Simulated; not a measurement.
# N on Al(100): change of the work function, part 2 of 4

Aim: the work function of Al(100) at several coverages of N (hollow site), and the dipole that each adsorbate carries.

Plane-wave DFT, PBE, built-in PAW.

So far, work function, upper face (eV): step 2 (the clean slab) 4.29.

## Step 3: Adsorbate added, k-mesh 4×4×1, coverage 0.111 ML

System of this step: Al36N (N/Al(100)). The cell holds 37 atoms: 36 Al and 1 N. Cell: a = 8.591 Å, b = 8.591 Å, c = 24.686 Å, α = 90.0°, β = 90.0°, γ = 90.0°. Vacuum lies along c.

The clean slab as it ended is repeated in the plane and the adsorbate is set on one face; the cell's size fixes the coverage, and the k-mesh shrinks with it to keep the sampling density about even. Adsorbate and upper layers relax, since the dipole depends on the height.

Input file input.yaml:

```yaml
crystal:
  lattice:
    - [8.5913473914, 0.0, 0.0]
    - [0.0, 8.5913473914, 0.0]
    - [0.0, 0.0, 24.6858901531]
  atoms:
    - { symbol: Al, position: [0.1666666667, 0.1666666667, 0.364580736] }
    - { symbol: Al, position: [0.0, 0.0, 0.4466114015] }
    - { symbol: Al, position: [0.1666666667, 0.1666666667, 0.5280073845] }
    - { symbol: Al, position: [0.0, 0.0, 0.6111138816] }
    - { symbol: Al, position: [0.1666666667, 0.5, 0.364580736] }
    - { symbol: Al, position: [0.0, 0.3333333333, 0.4466114015] }
    - { symbol: Al, position: [0.1666666667, 0.5, 0.5280073845] }
    - { symbol: Al, position: [0.0, 0.3333333333, 0.6111138816] }
    - { symbol: Al, position: [0.1666666667, 0.8333333333, 0.364580736] }
    - { symbol: Al, position: [0.0, 0.6666666667, 0.4466114015] }
    - { symbol: Al, position: [0.1666666667, 0.8333333333, 0.5280073845] }
    - { symbol: Al, position: [0.0, 0.6666666667, 0.6111138816] }
    - { symbol: Al, position: [0.5, 0.1666666667, 0.364580736] }
    - { symbol: Al, position: [0.3333333333, 0.0, 0.4466114015] }
    - { symbol: Al, position: [0.5, 0.1666666667, 0.5280073845] }
    - { symbol: Al, position: [0.3333333333, 0.0, 0.6111138816] }
    - { symbol: Al, position: [0.5, 0.5, 0.364580736] }
    - { symbol: Al, position: [0.3333333333, 0.3333333333, 0.4466114015] }
    - { symbol: Al, position: [0.5, 0.5, 0.5280073845] }
    - { symbol: Al, position: [0.3333333333, 0.3333333333, 0.6111138816] }
    - { symbol: Al, position: [0.5, 0.8333333333, 0.364580736] }
    - { symbol: Al, position: [0.3333333333, 0.6666666667, 0.4466114015] }
    - { symbol: Al, position: [0.5, 0.8333333333, 0.5280073845] }
    - { symbol: Al, position: [0.3333333333, 0.6666666667, 0.6111138816] }
    - { symbol: Al, position: [0.8333333333, 0.1666666667, 0.364580736] }
    - { symbol: Al, position: [0.6666666667, 0.0, 0.4466114015] }
    - { symbol: Al, position: [0.8333333333, 0.1666666667, 0.5280073845] }
    - { symbol: Al, position: [0.6666666667, 0.0, 0.6111138816] }
    - { symbol: Al, position: [0.8333333333, 0.5, 0.364580736] }
    - { symbol: Al, position: [0.6666666667, 0.3333333333, 0.4466114015] }
    - { symbol: Al, position: [0.8333333333, 0.5, 0.5280073845] }
    - { symbol: Al, position: [0.6666666667, 0.3333333333, 0.6111138816] }
    - { symbol: Al, position: [0.8333333333, 0.8333333333, 0.364580736] }
    - { symbol: Al, position: [0.6666666667, 0.6666666667, 0.4466114015] }
    - { symbol: Al, position: [0.8333333333, 0.8333333333, 0.5280073845] }
    - { symbol: Al, position: [0.6666666667, 0.6666666667, 0.6111138816] }
    - { symbol: "N", position: [0.1666666667, 0.1666666667, 0.635419264] }
kpoints:
  mp_grid: { grid: [4, 4, 1] }
hamiltonian:
  xc: pbe
scf:
  occupations: { method: fermi_dirac, width: 0.1 }
  convergence: { dr2_threshold: 1.0e-08 }
efield:
  axis: 3
  dipole_correction: true
  ramp_position: 0.97
  ramp_width: 0.06
relax:
  f_tol: 0.02
  max_steps: 60
  constraints:
    - { sites: [0, 1, 4, 5, 8, 9, 12, 13, 16, 17, 20, 21, 24, 25, 28, 29, 32, 33] }
output:
  write_potential: true
  write_density: true
  volumetric_format: npy
```

On the command line:

```console
$ dft run input.yaml --threads 2 --pin off --max-ram 4096MiB --backend cpu --events-out ev --progress --plain --runs-dir out
```

Numbers of over 12 decimals in the logs are rounded to 6 here.

Log:

```text
[...]
Crystal: 37 atoms, lattice volume = 1822.096 Å³
Basis set: ecut = 420 eV, 35723 PW (Γ), exchange–correlation on 120×120×360 points (8 copies of the dense FFT grid, shifted against one another)
Bands: 94, of which v1, the nominal top of the filled ones, is band 57 counted from 1 (56 counted from 0)
Symmetry: 8 space group operations
[...]
k-points: 6 of 16
[...]
SCF iter   1: F=—  HF=-19725.761421 eV  |F-HF|=—  |Δ(HF+E_count)|=         —  Δρ=2.01e-3  dr2=7.39e-1  ethr=1.77e-3  p=-0.070 e·Å  D=-6.90e-3 V/Å  ΔV_dip=0.17 eV  dr2_dipole=7.87e-2  V_vac-E_F(+/−)=4.38/4.21 eV  ⟨swp⟩=11.7  Hψ=3493  notcnv=0  defer=6
[...]
SCF iter   8: F=-19725.706756 eV  HF=-19725.706756 eV  |F-HF|=1.33e-8  |Δ(HF+E_count)|=   4.30e-8  Δρ=1.79e-7  dr2=1.66e-9  ethr=8.85e-12  p=-0.005 e·Å  D=-4.47e-4 V/Å  ΔV_dip=0.01 eV  dr2_dipole=2.81e-10  V_vac-E_F(+/−)=4.35/4.34 eV  ⟨swp⟩=10.8  Hψ=3771  notcnv=0
SCF 1 converged in 8 iterations: F = -19725.706756 eV  dr2 = 1.66e-9
[...]
relax step   1: F+E_penalty+E_count = -19725.70675646 eV  Δ(F+E_penalty+E_count) = +0.000e0 eV  max|allowed force component| = 9.863e-1 eV/Å  Δτ_max = 0.0000 Å  (8 SCF iters, accepted)
[...]
SCF iter   7: F=-19725.838900 eV  HF=-19725.838900 eV  |F-HF|=3.23e-8  |Δ(HF+E_count)|=   2.24e-7  Δρ=2.91e-7  dr2=3.44e-9  ethr=8.85e-12  p=0.016 e·Å  D=1.59e-3 V/Å  ΔV_dip=-0.04 eV  dr2_dipole=2.96e-11  V_vac-E_F(+/−)=4.29/4.33 eV  ⟨swp⟩=11.2  Hψ=3907  notcnv=0
SCF 2 converged in 7 iterations: F = -19725.838900 eV  dr2 = 3.44e-9
[...]
relax step   2: F+E_penalty+E_count = -19725.83889973 eV  Δ(F+E_penalty+E_count) = -1.321e-1 eV  max|allowed force component| = 5.679e-1 eV/Å  Δτ_max = 0.0545 Å  (7 SCF iters, accepted)
SCF iter   1: F=—  HF=-19725.904497 eV  |F-HF|=—  |Δ(HF+E_count)|=         —  Δρ=1.59e-3  dr2=6.37e-2  ethr=5.20e-4  p=0.016 e·Å  D=1.59e-3 V/Å  ΔV_dip=-0.04 eV  dr2_dipole=3.19e-3  V_vac-E_F(+/−)=4.29/4.33 eV  ⟨swp⟩=3.7  Hψ=1294  notcnv=0  defer=32
[...]
SCF iter   7: F=-19725.885512 eV  HF=-19725.885512 eV  |F-HF|=3.29e-8  |Δ(HF+E_count)|=   1.34e-7  Δρ=3.79e-7  dr2=6.68e-9  ethr=8.85e-12  p=0.037 e·Å  D=3.64e-3 V/Å  ΔV_dip=-0.09 eV  dr2_dipole=8.54e-10  V_vac-E_F(+/−)=4.24/4.33 eV  ⟨swp⟩=10.8  Hψ=3836  notcnv=0
SCF 3 converged in 7 iterations: F = -19725.885512 eV  dr2 = 6.68e-9
relax step   3: F+E_penalty+E_count = -19725.88551236 eV  Δ(F+E_penalty+E_count) = -4.661e-2 eV  max|allowed force component| = 9.765e-2 eV/Å  Δτ_max = 0.0945 Å  (7 SCF iters, accepted)
[...]
relax step   4: F+E_penalty+E_count = -19725.89924198 eV  Δ(F+E_penalty+E_count) = -1.373e-2 eV  max|allowed force component| = 1.179e-1 eV/Å  Δτ_max = 0.0830 Å  (7 SCF iters, accepted)
[...]
relax step   5: F+E_penalty+E_count = -19725.94201154 eV  Δ(F+E_penalty+E_count) = -4.277e-2 eV  max|allowed force component| = 1.659e-1 eV/Å  Δτ_max = 0.1951 Å  (8 SCF iters, accepted)
[...]
relax step   6: F+E_penalty+E_count = -19725.95582503 eV  Δ(F+E_penalty+E_count) = -1.381e-2 eV  max|allowed force component| = 6.557e-2 eV/Å  Δτ_max = 0.1111 Å  (8 SCF iters, accepted)
SCF iter   1: F=—  HF=-19725.955881 eV  |F-HF|=—  |Δ(HF+E_count)|=         —  Δρ=2.15e-4  dr2=3.41e-3  ethr=5.31e-5  p=0.052 e·Å  D=5.17e-3 V/Å  ΔV_dip=-0.13 eV  dr2_dipole=1.00e-4  V_vac-E_F(+/−)=4.18/4.31 eV  ⟨swp⟩=2.0  Hψ=1240  notcnv=0  defer=26
[...]
SCF iter   6: F=-19725.957010 eV  HF=-19725.957010 eV  |F-HF|=2.92e-8  |Δ(HF+E_count)|=   9.32e-8  Δρ=3.96e-7  dr2=5.65e-9  ethr=8.85e-12  p=0.052 e·Å  D=5.19e-3 V/Å  ΔV_dip=-0.13 eV  dr2_dipole=3.16e-10  V_vac-E_F(+/−)=4.18/4.31 eV  ⟨swp⟩=10.7  Hψ=3762  notcnv=0
SCF 7 converged in 6 iterations: F = -19725.957010 eV  dr2 = 5.65e-9
relax step   7: F+E_penalty+E_count = -19725.95701025 eV  Δ(F+E_penalty+E_count) = -1.185e-3 eV  max|allowed force component| = 1.333e-2 eV/Å  Δτ_max = 0.0128 Å  (6 SCF iters, accepted)
NSCF: frozen V_eff on 6 k-points
the band table was solved once a step of the walk had ended and its energy, with any forces and stress, was formed, with the checks that follow a solve (3891 applications of the Hamiltonian). They found nothing against the state; the energy, forces and stress were not computed again (output.eigenvalues in the input reference)
WARN: The input density's exchange-correlation potential varies sharply where the density is thin. Do not read a vacuum level from v_tot or v_xc, or from such a field of the output density. On a cell that repeats whose density bears no net charge and no dipole along the vacuum's axis use v_es (v_loc + v_h of the components); under efield.dipole_correction with no amplitude use v_es + v_field, which holds any external [...]
SCF converged after 6 iterations
Free energy (F): -19725.957010 eV
[...]
Internal energy: -19725.400858 eV  (E = F + TS)
E sigma→0 (E₀):  -19725.678934 eV
Entropy (-TS):   -0.556153 eV (-15.031 meV/atom)
Fermi energy:    -0.168322 eV
Dipole field:    D = 0.005178 V/Å  (p = 0.052141 e·Å, saw-weighted, corrected)
Work function:   Φ+ = 4.1813 eV   Φ− = 4.3091 eV
[...]
--- Forces (eV/Å), atoms counted from 1 ---
  atom   1  Al    -0.00000000     0.00000000    -0.06405562
  atom   2  Al    -0.02647552    -0.02647552     0.07900603
  atom   3  Al     0.00000000     0.00000000     0.00488139
  atom   4  Al     0.00592247     0.00592247     0.00169002
  atom   5  Al     0.00000000     0.09352540    -0.03112991
  atom   6  Al    -0.02647552     0.02647552     0.07900603
  atom   7  Al     0.00000000     0.01333197    -0.00229629
  atom   8  Al     0.00592247    -0.00592247     0.00169002
  atom   9  Al     0.00000000    -0.09352540    -0.03112991
  atom  10  Al     0.02242567     0.00000000     0.06257692
  atom  11  Al     0.00000000    -0.01333197    -0.00229629
  atom  12  Al     0.00542756     0.00000000    -0.00137397
  atom  13  Al     0.09352540     0.00000000    -0.03112991
  atom  14  Al     0.02647552    -0.02647552     0.07900603
  atom  15  Al     0.01333197     0.00000000    -0.00229629
  atom  16  Al    -0.00592247     0.00592247     0.00169002
  atom  17  Al     0.01856375     0.01856375    -0.10275938
  atom  18  Al     0.02647552     0.02647552     0.07900603
  atom  19  Al     0.00098209     0.00098209    -0.00367103
  atom  20  Al    -0.00592247    -0.00592247     0.00169002
  atom  21  Al     0.01856375    -0.01856375    -0.10275938
  atom  22  Al    -0.02242567     0.00000000     0.06257692
  atom  23  Al     0.00098209    -0.00098209    -0.00367103
  atom  24  Al    -0.00542756     0.00000000    -0.00137397
  atom  25  Al    -0.09352540     0.00000000    -0.03112991
  atom  26  Al     0.00000000     0.02242567     0.06257692
  atom  27  Al    -0.01333197     0.00000000    -0.00229629
  atom  28  Al     0.00000000     0.00542756    -0.00137397
  atom  29  Al    -0.01856375     0.01856375    -0.10275938
  atom  30  Al     0.00000000    -0.02242567     0.06257692
  atom  31  Al    -0.00098209     0.00098209    -0.00367103
  atom  32  Al     0.00000000    -0.00542756    -0.00137397
  atom  33  Al    -0.01856375    -0.01856375    -0.10275938
  atom  34  Al    -0.00000000     0.00000000     0.04481663
  atom  35  Al    -0.00098209    -0.00098209    -0.00367103
  atom  36  Al     0.00000000     0.00000000     0.00055003
  atom  37  N      0.00000000     0.00000000     0.00566121
  max |Σ_I F_I| component: 2.32e-5 eV/Å
--- Band table (eV; the first three rows and the last of 6) ---
  k-point 0: bands = [... 53 lower, -0.4334, -0.4101, -0.3049, -0.3049, -0.2941, -0.2458, -0.2458, -0.2390, ... 33 higher]
  k-point 1: bands = [... 53 lower, -0.6947, -0.2683, -0.2493, -0.1707, 0.0935, 0.1420, 0.2262, 0.2904, ... 33 higher]
  k-point 2: bands = [... 53 lower, -0.3974, -0.2826, -0.1609, 0.1133, 0.1200, 0.1528, 0.1745, 0.2561, ... 33 higher]
  k-point 5: bands = [... 53 lower, -0.4725, 0.1022, 0.2887, 0.2929, 0.2929, 0.2953, 0.3237, 0.4009, ... 33 higher]
--- Relaxed structure (7 steps of the walk, 7 accepted, 0 SCFs on fresh bases) ---
  F+E_penalty+E_count = -19725.95701025 eV   max|allowed force component| = 1.333e-2 eV/Å
  atoms:
    - { symbol: Al, position: [0.166667, 0.166667, 0.364580736] }
    - { symbol: Al, position: [1.6666659794015235e-11, 1.6666659794015235e-11, 0.4466114015] }
    - { symbol: Al, position: [0.166667, 0.166667, 0.528491] }
    - { symbol: Al, position: [-0.00261932, -0.00261932, 0.610514] }
    - { symbol: Al, position: [0.166667, 0.500000, 0.364580736] }
    - { symbol: Al, position: [1.6666659794015235e-11, 0.333333, 0.4466114015] }
    - { symbol: Al, position: [0.166667, 0.503700, 0.529271] }
    - { symbol: Al, position: [-0.00261932, 0.335953, 0.610514] }
    - { symbol: Al, position: [0.166667, 0.833333, 0.364580736] }
    - { symbol: Al, position: [1.6666659794015235e-11, 0.666667, 0.4466114015] }
    - { symbol: Al, position: [0.166667, 0.829633, 0.529271] }
    - { symbol: Al, position: [-3.76038285936465e-6, 0.666667, 0.613165] }
    - { symbol: Al, position: [0.500000, 0.166667, 0.364580736] }
    - { symbol: Al, position: [0.333333, 1.6666659794015235e-11, 0.4466114015] }
    - { symbol: Al, position: [0.503700, 0.166667, 0.529271] }
    - { symbol: Al, position: [0.335953, -0.00261932, 0.610514] }
    - { symbol: Al, position: [0.500000, 0.500000, 0.364580736] }
    - { symbol: Al, position: [0.333333, 0.333333, 0.4466114015] }
    - { symbol: Al, position: [0.500792, 0.500792, 0.527365] }
    - { symbol: Al, position: [0.335953, 0.335953, 0.610514] }
    - { symbol: Al, position: [0.500000, 0.833333, 0.364580736] }
    - { symbol: Al, position: [0.333333, 0.666667, 0.4466114015] }
    - { symbol: Al, position: [0.500792, 0.832541, 0.527365] }
    - { symbol: Al, position: [0.333337, 0.666667, 0.613165] }
    - { symbol: Al, position: [0.833333, 0.166667, 0.364580736] }
    - { symbol: Al, position: [0.666667, 1.6666659794015235e-11, 0.4466114015] }
    - { symbol: Al, position: [0.829633, 0.166667, 0.529271] }
    - { symbol: Al, position: [0.666667, -3.7603828593646246e-6, 0.613165] }
    - { symbol: Al, position: [0.833333, 0.500000, 0.364580736] }
    - { symbol: Al, position: [0.666667, 0.333333, 0.4466114015] }
    - { symbol: Al, position: [0.832541, 0.500792, 0.527365] }
    - { symbol: Al, position: [0.666667, 0.333337, 0.613165] }
    - { symbol: Al, position: [0.833333, 0.833333, 0.364580736] }
    - { symbol: Al, position: [0.666667, 0.666667, 0.4466114015] }
    - { symbol: Al, position: [0.832541, 0.832541, 0.527365] }
    - { symbol: Al, position: [0.666667, 0.666667, 0.610682] }
    - { symbol: N, position: [0.166667, 0.166667, 0.613659] }
```

Run time: 5.6 min. Hardware: 2 threads of Arm Neoverse V1, shared host; peak memory 2.3 GiB.

This run has no spin polarisation although its electron count is odd.

Step by step:

```csv
step,energy less that of the first step (eV),largest force component (eV/Å)
1,0.0000,0.9863
2,-0.1321,0.5679
3,-0.1788,0.0977
4,-0.1925,0.1179
5,-0.2353,0.1659
6,-0.2491,0.0656
7,-0.2503,0.0133
```

The run keeps the 8 symmetry operations that it works with, so distortions that break them were not tested.

The atoms that moved most (Å):

```csv
atom,dx,dy,dz,length
N37,0.000,0.000,-0.537,0.537
Al12,0.000,0.000,0.051,0.051
Al28,0.000,0.000,0.051,0.051
Al32,0.000,0.000,0.051,0.051
Al24,0.000,0.000,0.051,0.051
Al27,-0.032,0.000,0.031,0.045
Al11,0.000,-0.032,0.031,0.045
Al7,0.000,0.032,0.031,0.045
```

The relaxed structure:

```
Al N
1.0
     8.59135    0.00000    0.00000
     0.00000    8.59135    0.00000
     0.00000    0.00000   24.68589
Al N
36 1
Direct
  0.16667 0.16667 0.36458
  0.00000 0.00000 0.44661
  0.16667 0.16667 0.52849
  0.99738 0.99738 0.61051
  0.16667 0.50000 0.36458
  0.00000 0.33333 0.44661
  0.16667 0.50370 0.52927
  0.99738 0.33595 0.61051
  0.16667 0.83333 0.36458
  0.00000 0.66667 0.44661
  0.16667 0.82963 0.52927
  0.00000 0.66667 0.61316
  0.50000 0.16667 0.36458
  0.33333 0.00000 0.44661
  0.50370 0.16667 0.52927
  0.33595 0.99738 0.61051
  0.50000 0.50000 0.36458
  0.33333 0.33333 0.44661
  0.50079 0.50079 0.52737
  0.33595 0.33595 0.61051
  0.50000 0.83333 0.36458
  0.33333 0.66667 0.44661
  0.50079 0.83254 0.52737
  0.33334 0.66667 0.61316
  0.83333 0.16667 0.36458
  0.66667 0.00000 0.44661
  0.82963 0.16667 0.52927
  0.66667 0.00000 0.61316
  0.83333 0.50000 0.36458
  0.66667 0.33333 0.44661
  0.83254 0.50079 0.52737
  0.66667 0.33334 0.61316
  0.83333 0.83333 0.36458
  0.66667 0.66667 0.44661
  0.83254 0.83254 0.52737
  0.66667 0.66667 0.61068
  0.16667 0.16667 0.61366
```

This step gave:

```yaml
energy_at_zero_smearing: -19725.6789 eV
work_function_upper_face: 4.181 eV
work_function_lower_face: 4.309 eV
dipole_along_the_normal: 0.05214 e·Å
step_between_the_vacuum_levels: -0.1278 eV
```

Running mean over 2.025 Å of the planar mean; the ramp of the sawtooth is left out. Table of electron's electrostatic potential energy less the Fermi level by z:

z (Å), electron's electrostatic potential energy less the Fermi level (eV) and a bar from the least value:
```
      3.5       4.31 ##############################
      4.0       4.31 ##############################
      4.5       4.31 ##############################
      5.0       4.30 ##############################
      5.5       4.29 ##############################
      6.0       4.24 ##############################
      6.5       4.07 #############################
      7.0       3.52 ###########################
      7.5       1.89 ######################
      8.0      -0.50 ##############
      8.5      -2.80 #######
      9.0      -4.15 ##
      9.5      -4.48 #
     10.0      -4.54 #
     10.5      -4.57 #
     11.0      -4.57 #
     11.5      -4.58 #
     12.0      -4.57 #
     12.5      -4.56 #
     13.0      -4.53 #
     13.5      -4.48 #
     14.0      -4.60 #
     14.5      -4.81 
     15.0      -4.74 
     15.5      -3.71 ####
     16.0      -1.39 ###########
     16.5       1.24 ####################
     17.0       3.17 ##########################
     17.5       3.88 #############################
     18.0       4.09 #############################
     18.5       4.16 #############################
     19.0       4.17 ##############################
     19.5       4.18 ##############################
     20.0       4.18 ##############################
     20.5       4.18 ##############################
     21.0       4.18 ##############################
     21.5       4.18 ##############################
```

The relaxation took 7 steps and lowered the energy by 0.25 eV; the largest force on the free atoms ends at 0.013 eV/Å.

The covered face has 4.18 eV, -0.11 eV against the clean one; the bare back face has moved by +0.01 eV, a measure of how thin the slab is. The added atoms end 0.0 Å over the highest substrate atom on average, so this is no overlayer any more.

(Part 2 of 4 ends here.)

[Logs are printed without paths, hosts, clocks, repeated set-up lines and the standing remarks that a program may print on its own settings, such as how far it seeks lower states.]

[Hosts, paths, dates, database ids (printed as entryN), source tags and the programs' standing remarks are cut or masked in the printed files.]

[Maps of the electrostatic potential energy from the program leave out the sawtooth potential of an applied field or a dipole correction, so their vacuum need not be flat; planar profiles and work functions include it.]
